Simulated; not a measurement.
Starting geometry of a relaxation: [acetylene]+ (intended: bonds C1–C2, C1–H3, C2–H4), every atom displaced at random, sigma 0.20 A.

```xyz
4

C     -0.5163    -0.0517     0.0336
C      0.4191    -0.1824     0.4788
H     -1.3430     0.2827    -0.6802
H      1.4403    -0.0486     0.1679
```
Charge +1, spin multiplicity 2.

Calculation: PBE/6-31G, unrestricted.

After 8 energy evaluations the energy has fallen by 390.3 kJ/mol and the intended bonds are there. The end point (D∞h): minimum.

Final geometry:
```xyz
4

C     -0.6015     0.0718    -0.1926
C      0.6016    -0.0718     0.1926
H     -1.6321     0.1948    -0.5225
H      1.6321    -0.1948     0.5226
```

At the end point <S²> = 0.75. This linear structure has bending modes that are not degenerate, as happens for one component of a Π or Δ state; one real determinant describes such a state only in part. The multiplicity was held at 2; other spin states were not compared, and one may lie lower. Bonds are judged by distance (1.2 times the sum of covalent radii, 1.32 for bridging hydrogen, 1.5 where pieces are held stiffly; atoms across a flat four-ring of two O, N, S or halogen bridges, and doubly bridged s-block atoms, are not joined).
